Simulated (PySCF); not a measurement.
Ligands exchanged one at a time, Sn N(CH3)2-H. Isolated molecules, 0 K electronic values unless said otherwise. One relaxed conformer stands for each flexible species; it need not be the lowest. Strings in code marks are SMILES.

Method: PySCF with B3LYP-D3(BJ)/def2-TZVP // B3LYP-D3(BJ)/def2-SVP. B3LYP has the VWN-RPA correlation part, as in Gaussian. Excitations are Tamm–Dancoff values on a coarser integration grid. The basis has no diffuse functions, so Rydberg states are missing or too high.

```json
[
 {"species": "1 of 4 N(CH3)2 replaced by H", "T1 excitation (TDA) (eV)": "3.98", "HOMO–LUMO gap (eV)": "5.44", "S1 excitation (TDA) (eV)": "4.50"},
 {"species": "2 of 4 N(CH3)2 replaced by H (`C[N](C)[SnH2][N](C)C` (C–N–Sn–N torsion -155°, N–Sn–N–C torsion -155°))", "T1 excitation (TDA) (eV)": "4.10", "HOMO–LUMO gap (eV)": "5.44", "S1 excitation (TDA) (eV)": "?"},
 {"species": "3 of 4 N(CH3)2 replaced by H", "T1 excitation (TDA) (eV)": "3.98", "HOMO–LUMO gap (eV)": "5.47", "S1 excitation (TDA) (eV)": "?"}
]
```

Question: What belongs in the gaps?

Answer: 
- 2 of 4 N(CH3)2 replaced by H (`C[N](C)[SnH2][N](C)C` (C–N–Sn–N torsion -155°, N–Sn–N–C torsion -155°)), S1 excitation (TDA) (eV): 4.60
- 3 of 4 N(CH3)2 replaced by H, S1 excitation (TDA) (eV): 4.48
